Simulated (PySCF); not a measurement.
Gas-phase reaction: Al(CH₃)₃ + 2 HCN = AlCH₃ + 2 CH₄ + 2 CN

Computed with PySCF and rigid-rotor harmonic-oscillator thermochemistry at 1 bar. † marks an energy on the PBE0/def2-TZVP geometry and frequencies; other levels use their own. Open shells (unrestricted): CN (multiplicity 2); the rest are closed-shell singlets. B3LYP is the form with VWN-RPA correlation. Methyl groups turn as free rotors in Al(CH₃)₃. AlCH₃: computed as isolated molecules; such fragments, hydroxides, amides, oligomers or adducts are transient or little studied in the gas. The harmonic model lacks anharmonicity and excited electronic states, which grow with temperature; levels with a mode under 35 cm⁻¹ are left out.

ΔH° and ΔS° at 298 K: B3LYP/def2-TZVP† 703 kJ, 267 J/K; BLYP/def2-TZVP† 658 kJ, 267 J/K; M06-2X/def2-TZVP† 745 kJ, 267 J/K; PBE0/def2-SVP† 739 kJ, 267 J/K; PBE0/def2-TZVP 733 kJ, 267 J/K.

With the heat capacities included, give log10 K (1 bar) at 500, 600, 1000, 1400, 2500 K from B3LYP/def2-TZVP†, BLYP/def2-TZVP†, M06-2X/def2-TZVP†, PBE0/def2-SVP†, PBE0/def2-TZVP.


| T (K) | B3LYP/def2-TZVP† | BLYP/def2-TZVP† | M06-2X/def2-TZVP† | PBE0/def2-SVP† | PBE0/def2-TZVP |
|---|---|---|---|---|---|
| 500 | -59.5 | -54.8 | -64.0 | -63.3 | -62.6 |
| 600 | -47.4 | -43.4 | -51.0 | -50.5 | -49.9 |
| 1000 | -23.2 | -20.8 | -25.4 | -25.1 | -24.7 |
| 1400 | -12.9 | -11.3 | -14.5 | -14.3 | -14.1 |
| 2500 | -1.9 | -1.0 | -2.8 | -2.7 | -2.6 |
